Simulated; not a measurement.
## Lattice dynamics of (ScN)2(TiC)2 [001] superlattice, started as rocksalt type

Aim: the phonons of (ScN)2(TiC)2 [001] superlattice, started as rocksalt type at a cell relaxed beforehand at this level.

Main program and level: unnamed code; DFT PBE, scalar-relativistic, plane waves, PAW.

The structure was built from a prototype and need not be the compound's stable phase.

## 1. Starting point

Symmetry: P4/nmm, No. 129, tetragonal system. The conventional cell has a = 3.118 Å, b = 3.118 Å, c = 8.909 Å, α = 90.00°, β = 90.00°, γ = 90.00°. Nearest to C lie 5 Ti at 2.14 to 2.20 Å and 1 Sc at 2.27 Å. N has 1 Ti at 2.20 Å and 5 Sc at 2.20 to 2.30 Å nearest. Nearest to Sc lie 5 N at 2.20 to 2.30 Å and 1 C at 2.27 Å. Ti has 5 C at 2.14 to 2.20 Å and 1 N at 2.20 Å nearest. Farther neighbours and most contacts between anions are not listed.

## 2. Linear response at the zone centre

The cell comes from relaxations at this level that are not shown. The zone centre is the only wavevector solved here; it holds the modes that light can see, as far as symmetry allows. No field response is asked, since the mesh shows no gap.

input.yaml

```yaml
crystal:
  lattice:
    - [2.2046642552, 2.2046642552, 0.0]
    - [-2.2046642552, 2.2046642552, 0.0]
    - [0.0, 0.0, 8.9091508844]
  atoms:
    - { symbol: C, position: [0.5, 0.5, 0.5066680478] }
    - { symbol: C, position: [0.0, 0.0, 0.7433319522] }
    - { symbol: "N", position: [0.5, 0.5, -0.0053883069] }
    - { symbol: "N", position: [0.0, 0.0, 0.2553883069] }
    - { symbol: Sc, position: [0.0, 0.0, -0.0023215632] }
    - { symbol: Sc, position: [0.5, 0.5, 0.2523215632] }
    - { symbol: Ti, position: [0.0, 0.0, 0.5026326909] }
    - { symbol: Ti, position: [0.5, 0.5, 0.7473673091] }
kpoints:
  mp_grid: { grid: [12, 12, 4] }
hamiltonian:
  xc: pbe
scf:
  occupations: { method: methfessel_paxton, width: 0.2 }
output:
  eigenvalues: true
phonons:
  method: dfpt
```

Launch:

```bash
> dft run input.yaml --threads 4 --pin off --max-ram 14336MiB --backend cpu --events-out ev --progress --plain --runs-dir out
```

Numbers of over 12 decimals in the logs are rounded to 6 here.

Output:

```text
zone centre: on kpoints.mp_grid the ground state, and the responses unless they are solved on pairs of k-points, stand on 129 of the mesh's 576 k-points, reduced under 4 symmetry operations, with k and −k counted as one. Each operation leaves every solved displacement unchanged or reverses it
Engine: dft, aarch64-unknown-linux-gnu
Pseudopotentials: kind: paw
Pseudopotential: C, paw, valence charge 4, recommended cutoff 420 eV (normal), C.paw
Pseudopotential: N, paw, valence charge 5, recommended cutoff 420 eV (normal), N.paw
Pseudopotential: Sc, paw, valence charge 11, recommended cutoff 420 eV (normal), Sc.paw
Pseudopotential: Ti, paw, valence charge 12, recommended cutoff 420 eV (normal), Ti.paw
Functional definition: PBE
  parameter kappa = 0.804
  parameter beta = 0.066725
  exchange = pbe_x(kappa = kappa, mu = beta*pi^2/3)
  correlation = pbe_c(beta = beta)
Crystal: 8 atoms, lattice volume = 86.607 Å³
Basis set: ecut = 420 eV, 1717 PW (Γ), exchange–correlation on 48×48×120 points (8 copies of the dense FFT grid, shifted against one another)
Bands: 40, of which v1, the nominal top of the filled ones, is band 32 counted from 1 (31 counted from 0)
Symmetry: 16 space group operations
k-points: 129 of 576 (irreducible under 4 space group operations, time reversal used)
Non-local potential: C, projectors of the file, l = 0: 2, l = 1: 2, l = 2: 1
Non-local potential: N, projectors of the file, l = 0: 2, l = 1: 2, l = 2: 1
Non-local potential: Sc, projectors of the file, l = 0: 3, l = 1: 2, l = 2: 3, l = 3: 1
Non-local potential: Ti, projectors of the file, l = 0: 3, l = 1: 2, l = 2: 3, l = 3: 1
PAW form: soft (Blöchl's): semilocal exchange-correlation on the pseudo side does not see the compensation charge
PAW one-centre angular grid: C, 110 points (default); XC on 64 Gauss nodes
PAW one-centre angular grid: N, 110 points (default); XC on 64 Gauss nodes
PAW one-centre angular grid: Sc, 590 points (default); XC on 64 Gauss nodes
PAW one-centre angular grid: Ti, 590 points (default); XC on 64 Gauss nodes
Initial density: superposition of atomic densities (neutral atoms: chi_scale 0, normalization atom), corrected by the library's trained network
Initial wavefunctions: pseudopotential atomic-orbital guess
Functional: x = pbe(κ = 0.804, μ = 0.219515), c = pbe(β = 0.066725)
SCF iter   1: F=—  HF=-10551.345332 eV  |F-HF|=—  |Δ(HF+E_count)|=         —  Δρ=3.65e-3  dr2=2.29e-2  ethr=1.77e-3  ⟨swp⟩=4.0  Hψ=18922  notcnv=0
preconditioner: auto → Kerker (q_TF=auto, 2.594 Å⁻¹)  [metal: Δε(μ)=0.058 eV  Ē_g=7.440 eV  σ=0.200 eV  W_gap=0.24  n_scr=26 (ndim 8)  ℏωp=22.6 eV  f_vac=0.000  D(μ)=0.54/eV (n_scr^D=2)]
SCF iter   2: F=—  HF=-10551.342999 eV  |F-HF|=—  |Δ(HF+E_count)|=   2.33e-3  S|Δr|=    0.00e0  Δρ=1.91e-3  dr2=9.58e-3  ethr=3.58e-5  ⟨swp⟩=1.1  Hψ=6210  notcnv=0
SCF iter   3: F=—  HF=-10551.342112 eV  |F-HF|=—  |Δ(HF+E_count)|=   8.87e-4  S|Δr|=    0.00e0  Δρ=5.02e-4  dr2=1.45e-3  ethr=1.50e-5  ⟨swp⟩=1.6  Hψ=5111  notcnv=0
SCF iter   4: F=—  HF=-10551.341931 eV  |F-HF|=—  |Δ(HF+E_count)|=   1.81e-4  S|Δr|=    0.00e0  Δρ=2.07e-4  dr2=2.15e-4  ethr=2.27e-6  ⟨swp⟩=1.8  Hψ=5149  notcnv=0
SCF iter   5: F=—  HF=-10551.341902 eV  |F-HF|=—  |Δ(HF+E_count)|=   2.94e-5  S|Δr|=    0.00e0  Δρ=8.07e-5  dr2=1.49e-5  ethr=3.36e-7  ⟨swp⟩=2.0  Hψ=5651  notcnv=0
SCF iter   6: F=—  HF=-10551.341904 eV  |F-HF|=—  |Δ(HF+E_count)|=   2.71e-6  S|Δr|=    0.00e0  Δρ=2.18e-5  dr2=9.70e-7  ethr=2.32e-8  ⟨swp⟩=2.1  Hψ=6089  notcnv=0
SCF iter   7: F=—  HF=-10551.341904 eV  |F-HF|=—  |Δ(HF+E_count)|=   2.30e-8  S|Δr|=    0.00e0  Δρ=4.72e-6  dr2=1.87e-8  ethr=1.52e-9  ⟨swp⟩=2.0  Hψ=6246  notcnv=0
SCF iter   8: F=—  HF=-10551.341904 eV  |F-HF|=—  |Δ(HF+E_count)|=   1.31e-9  S|Δr|=    0.00e0  Δρ=1.29e-6  dr2=2.58e-9  ethr=2.92e-11  ⟨swp⟩=2.0  Hψ=7456  notcnv=0
SCF iter   9: F=—  HF=-10551.341904 eV  |F-HF|=—  |Δ(HF+E_count)|=  2.13e-10  S|Δr|=    0.00e0  Δρ=4.50e-7  dr2=3.14e-10  ethr=4.02e-12  ⟨swp⟩=2.0  Hψ=7585  notcnv=0
SCF iter  10: F=—  HF=-10551.341904 eV  |F-HF|=—  |Δ(HF+E_count)|=  3.82e-11  S|Δr|=    0.00e0  Δρ=1.60e-7  dr2=2.84e-11  ethr=1.00e-12  ⟨swp⟩=2.0  Hψ=6351  notcnv=0
SCF iter  11: F=-10551.341904 eV  HF=-10551.341904 eV  |F-HF|=1.82e-12  |Δ(HF+E_count)|=  5.46e-12  S|Δr|=    0.00e0  Δρ=4.25e-8  dr2=1.83e-12  ethr=1.00e-12  ⟨swp⟩=9.7  Hψ=21934  notcnv=0
SCF 1 converged in 11 iterations: F = -10551.341904 eV  dr2 = 1.83e-12
  greatest PAW one-centre occupation: 0.999 electrons in one spin orbital (limit 2), on the Ti atom at site 7 (counted from 0), in its partial waves of l = 0
DFPT response loops at Γ: preconditioner auto → Kerker (q_TF=auto, 2.594 Å⁻¹) (partly filled bands, converged f_vac=0.000); β = 1.00, the filter's whole step (`scf.mixing.beta` (0.50) is not read by the response loops under this deck's `scf.mixing.preconditioner`; to damp them name `kerker` or `kerker_dos`, under which they read `scf.mixing.beta`, and type it under 1.00, their step now; both keys bind the ground state too); Broyden in place of MSR1
SCF converged after 11 iterations
Stability not checked: this state was not tested for a lower state beside it, because cold or Methfessel-Paxton smearing, or corrected tetrahedra, fill the levels in a way that the test cannot read (fill_not_monotonic; see scf.lower_state_search)
Free energy (F): -10551.341904 eV
Harris-Foulkes:  -10551.341904 eV  (|F-HF|=1.82e-12)
Internal energy: -10551.345111 eV  (E = F + TS)
E sigma→0 (E₀):  -10551.342706 eV
Entropy (-TS):   0.003207 eV (0.401 meV/atom)
Fermi energy:    13.588358 eV
--- Per-component energies (eV) ---
  E_band       = -423.534530
  E_kinetic    = 1512.692274
  E_local      = -3162.879972  (includes V_loc(G=0)·N_el)
  E_nonlocal   = 314.733054
  E_hartree    = 1157.115401
  E_xc         = -628.179339
  E_vxc        = -785.371852  (∫ρ·V_xc dr)
  E_paw        = -4453.520846  (= ΣΔE_a)
  E_vpaw       = -616.939325  (= ΣTr[D̂ρ^β])
  E_aug_tail   = 0.000481  (compensation charges beyond the density's cutoff)
  E_ewald      = -5291.306164
  E_smearing   = 0.003207  (= −TS)
  E_closure    = 0.000000  (closes the sum)
  Σ components = -10551.341904   (vs F -10551.341904, Δ=0.00e0)
--- Band table (eV; the first three rows and the last of 129) ---
  k-point 0: bands = [... 28 lower, 13.3925, 13.3925, 13.5070, 14.0205, 14.2884, 14.6149, 14.6149, 15.0820, ... 4 higher]
  k-point 1: bands = [... 28 lower, 13.3583, 13.3869, 13.3869, 13.4489, 14.2050, 14.3533, 14.3533, 15.2439, ... 4 higher]
  k-point 2: bands = [... 28 lower, 12.6293, 13.2449, 13.3813, 13.3813, 14.1950, 14.1950, 14.3653, 15.1614, ... 4 higher]
  k-point 128: bands = [... 28 lower, 11.8282, 11.8282, 12.3796, 12.3796, 14.2691, 14.2691, 15.2101, 15.2101, ... 4 higher]
--- Phonons (Γ-DFPT): 8 representative perturbations + reference, on 129 of 576 k-points (Σ response iterations 25) ---
  k mesh reduced under 4 symmetry operations, with k and −k counted as one. Each operation leaves every solved displacement unchanged or reverses it
  ASR residual: 2.056e-4 → 0.000e0 eV/Å²; symmetrization residual: 4.789e-6 eV/Å²
  ASR residual per site (eV/Å²): 8.12e-5 8.12e-5 1.89e-4 1.89e-4 1.89e-4 1.89e-4 2.06e-4 2.06e-4
  Γ frequencies (cm⁻¹): 0.00 0.00 0.00 191.89 191.89 196.05 196.05 242.84 264.65 264.65 279.56 326.75 349.93 393.21 393.21 425.77 425.77 431.07 431.07 441.95 441.95 527.28 648.12 654.12
  non-analytic LO–TO correction: not included (Born effective charges unavailable; polar crystals: no LO–TO splitting at Γ)
```

It took 92 s on 4 threads of Arm Neoverse V2, shared host; peak memory 1.9 GiB.

In the SCF lines HF is the Harris–Foulkes energy and dr2 the Hartree energy of the density residual, in eV; the loop may stop once dr2 is under the threshold and the program's other checks hold. Hψ counts applications of the Hamiltonian.

This step gave:

```yaml
volume_per_atom: 10.83 Å³
gap_on_the_k_mesh: 0 eV
sum_rule_residual_before_enforcement: 2.06e-4 eV/Å²
point_group: 4/mmm
highest_optical_mode_at_the_zone_centre_no_lo_to_term: 654.1 cm⁻¹
lowest_optical_zone_centre_mode: 191.9 cm⁻¹
```

Patterns of degenerate modes are one choice out of their space. The modes at Γ (shares of kinetic energy by element, %):

```tsv
mode	frequency (cm⁻¹)	symmetry	C %	N %	Sc %	Ti %
1	0.0	acoustic	10	12	38	40
2	0.0	acoustic	10	12	38	40
3	0.0	acoustic	10	12	38	40
4	191.9	Eg	2	8	41	50
5	191.9	Eg	2	8	41	50
6	196.1	Eu	4	4	46	45
7	196.1	Eu	4	4	46	45
8	242.8	A2u	0	35	16	49
9	264.6	Eg	0	1	51	48
10	264.6	Eg	0	1	51	48
11	279.6	A1g	3	9	54	34
12	326.8	A1g	0	4	31	64
13	349.9	A2u	12	40	46	2
14	393.2	Eu	81	2	2	14
15	393.2	Eu	81	2	2	14
16	425.8	Eg	87	8	4	1
17	425.8	Eg	87	8	4	1
18	431.1	Eu	5	81	13	0
19	431.1	Eu	5	81	13	0
20	441.9	Eg	11	83	4	1
21	441.9	Eg	11	83	4	1
22	527.3	A1g	7	82	11	0
23	648.1	A1g	90	4	4	2
24	654.1	A2u	78	12	0	9
```

Displacements in mode 4 (191.9 cm⁻¹), the largest set to 1:
```
C1   0.00 -0.36  0.00
C2   0.00  0.36  0.00
N3   0.00  0.72  0.00
N4   0.00 -0.72  0.00
Sc5  0.00  0.93  0.00
Sc6  0.00 -0.93  0.00
Ti7  0.00 -1.00  0.00
Ti8  0.00  1.00  0.00
```

Displacements in mode 6 (196.1 cm⁻¹), the largest set to 1:
```
C1  -0.57 -0.11  0.00
C2  -0.57 -0.11  0.00
N3   0.55  0.11  0.00
N4   0.55  0.11  0.00
Sc5  1.00  0.20  0.00
Sc6  1.00  0.20  0.00
Ti7 -0.96 -0.19  0.00
Ti8 -0.96 -0.19  0.00
```

Before it was imposed, the acoustic sum rule was missed by 2.1e-4 eV/Å². Small misses are needed for a sound result but don't prove that mesh and cutoff are converged. The lowest optical mode is real, 192 cm⁻¹.

## 3. Isotope substitution, element C, natural mass 12.011 amu

An isotope changes the mass and not the force constants, so no new electronic calculation is needed; the shifts show which modes move this element.

The same force constants with the mass of C changed from 12.011 to 13.003 u (phonopy, no LO-TO term). Both lists are sorted by frequency; levels can cross, so a row need not hold one and the same mode. Modes under 3 cm⁻¹ are left out. Isotope shifts, by row:

```tsv
q	rank	natural mass (cm⁻¹)	changed mass (cm⁻¹)
0 0 0	4	191.9	191.8
0 0 0	5	191.9	191.8
0 0 0	6	196.1	195.7
0 0 0	7	196.1	195.7
0 0 0	8	242.8	242.8
0 0 0	9	264.6	264.6
0 0 0	10	264.6	264.6
0 0 0	11	279.6	279.2
0 0 0	12	326.8	326.7
0 0 0	13	349.9	348.2
0 0 0	14	393.2	380.7
0 0 0	15	393.2	380.7
0 0 0	16	425.8	410.4
0 0 0	17	425.8	410.4
0 0 0	18	431.1	430.4
0 0 0	19	431.1	430.4
0 0 0	20	441.9	440.9
0 0 0	21	441.9	440.9
0 0 0	22	527.3	525.6
0 0 0	23	648.1	625.8
0 0 0	24	654.1	634.4
```

A mode of this element alone would shift by -3.89 %. The highest zone-centre frequency without the field goes from 654.1 to 634.4 cm⁻¹ (-3.0 %). The product of the frequency ratios over all optical modes at Γ is 0.798; the product rule, (m/m′)^(3k/2) (M′/M)^(3/2) with k = 2 such atoms and M the mass of the cell, gives 0.798.

## 4. Another isotope, element N, natural mass 14.007 amu

The same for N, from 14.01 to 15.00 u.

The same force constants with the mass of N changed from 14.007 to 15.000 u (phonopy, no LO-TO term). Both lists are sorted by frequency; levels can cross, so a row need not hold one and the same mode. Modes under 3 cm⁻¹ are left out. Isotope shifts, by row:

```tsv
q	rank	natural mass (cm⁻¹)	changed mass (cm⁻¹)
0 0 0	4	191.9	191.4
0 0 0	5	191.9	191.4
0 0 0	6	196.1	195.7
0 0 0	7	196.1	195.7
0 0 0	8	242.8	239.8
0 0 0	9	264.6	264.6
0 0 0	10	264.6	264.6
0 0 0	11	279.6	278.6
0 0 0	12	326.8	326.2
0 0 0	13	349.9	345.3
0 0 0	14	393.2	392.8
0 0 0	15	393.2	392.8
0 0 0	16	425.8	419.4
0 0 0	17	425.8	419.4
0 0 0	18	431.1	422.5
0 0 0	19	431.1	422.5
0 0 0	20	441.9	431.6
0 0 0	21	441.9	431.6
0 0 0	22	527.3	512.7
0 0 0	23	648.1	647.3
0 0 0	24	654.1	651.5
```

A mode of this element alone would shift by -3.37 %. The highest zone-centre frequency without the field goes from 654.1 to 651.5 cm⁻¹ (-0.4 %). The product of the frequency ratios over all optical modes at Γ is 0.824; the product rule, (m/m′)^(3k/2) (M′/M)^(3/2) with k = 2 such atoms and M the mass of the cell, gives 0.824.

## 5. Isotope substitution, element Ti, natural mass 47.867 amu

The same for Ti, from 47.87 to 49.94 u.

A mode of this element alone would shift by -2.10 %. The highest zone-centre frequency without the field goes from 654.1 to 652.9 cm⁻¹ (-0.2 %). The product of the frequency ratios over all optical modes at Γ is 0.903; the product rule, (m/m′)^(3k/2) (M′/M)^(3/2) with k = 2 such atoms and M the mass of the cell, gives 0.904.

## 6. Results

- space group (within 0.01 Å): P4/nmm
- volume per atom: 10.8 Å³
- electronic character: no gap on this mesh
- highest optical mode at the zone centre (no LO-TO term): 654 cm⁻¹
- lowest optical zone-centre mode: 192 cm⁻¹
- imaginary modes at Γ (the only wavevector solved): none

**Reading.** The structure is stable against zone-centre distortions, since no mode there is imaginary; other wavevectors were not solved, so zone-boundary instabilities are untested. The optical modes at Γ span 192 to 654 cm⁻¹. No dispersion was computed. The highest mode in this list at Γ, 654.1 cm⁻¹, is mostly motion of C (78 % of the kinetic energy). With no gap, or one that is small against the smearing, the frequencies hang on the k mesh and the smearing, most of all near Kohn anomalies. The starting cell was built on a prototype and not taken from a measurement, so the phase need not exist. These are harmonic frequencies at zero temperature: anharmonic shifts, linewidths and thermal expansion are left out.

[Logs are printed without paths, hosts, clocks, repeated set-up lines and the standing remarks that a program may print on its own settings, such as how far it seeks lower states.]

[Hosts, paths, dates, database ids (printed as entryN), source tags and the programs' standing remarks are cut or masked in the printed files.]
